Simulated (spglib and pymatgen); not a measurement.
```
CELL_PARAMETERS angstrom
     -1.96332     1.96332     4.19140
      1.96332    -1.96332     4.19140
      1.96332     1.96332    -4.19140
ATOMIC_POSITIONS crystal
  Ti 0.75000 0.25000 0.50000
  Ti 0.25000 0.75000 0.50000
  Ti 0.50000 0.50000 0.00000
  Zn 0.00000 0.00000 0.00000
```

Task: Compute the reciprocal basis b1, b2, b3 (a_i·b_j = 2π δ_ij).

Result: rows in 1/Å:
```
0.0000  1.6001  0.7495
1.6001  0.0000  0.7495
1.6001  1.6001  0.0000
```

Zone volume 3.838 Å⁻³.

Task: Reduce the Γ-centred 12×12×12 Monkhorst–Pack mesh by symmetry and time reversal: how many points are left?

Result: 163 of 1728.

Structure: Materials Project mp-1187474, relaxed with DFT. Worked out with spglib and pymatgen to 0.01 Å.
